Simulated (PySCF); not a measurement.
Chain-length series, n-germane fluoro/fluoro (end groups after the name). Gas-phase values, no solvent. One relaxed conformer stands for each flexible species; it need not be the lowest. Strings in code marks are SMILES.

The numbers are results of PBE-D3(BJ)/def2-TZVP // PBE-D3(BJ)/def2-SVP (PySCF), not measurements. Delta-SCF ions had no search for a lower state. 

```csv
n,species,vertical ionisation energy (Delta-SCF) (eV)
2,`[GeH2]([GeH2][F])[F]` (F–Ge–Ge–F torsion 177°),10.23
3,"`[F][GeH2][GeH2][GeH2][F]` (F–Ge–Ge–Ge torsion 178°, Ge–Ge–Ge–F torsion 178°)",9.68
4,`[F][GeH2][GeH2][GeH2][GeH2][F]`,9.15
5,`[F][GeH2][GeH2][GeH2][GeH2][GeH2][F]`,8.76
6,`[F][GeH2][GeH2][GeH2][GeH2][GeH2][GeH2][F]`,8.46
7,`[F][GeH2][GeH2][GeH2][GeH2][GeH2][GeH2][GeH2][F]`,8.21
8,`[F][GeH2][GeH2][GeH2][GeH2][GeH2][GeH2][GeH2][GeH2][F]`,8.01
9,`[GeH2]([GeH2][GeH2][GeH2][GeH2][GeH2][GeH2][F])[GeH2][GeH2][F]`,7.85
```

Task: Fit the vertical ionisation energy (Delta-SCF) to a + b/n by least squares and give the limit of the infinite chain.

Result: a = 7.38 eV and b = 6.20 eV, with a largest residual of 0.25 eV. The limit a is a rough one, since such series level off at large n.
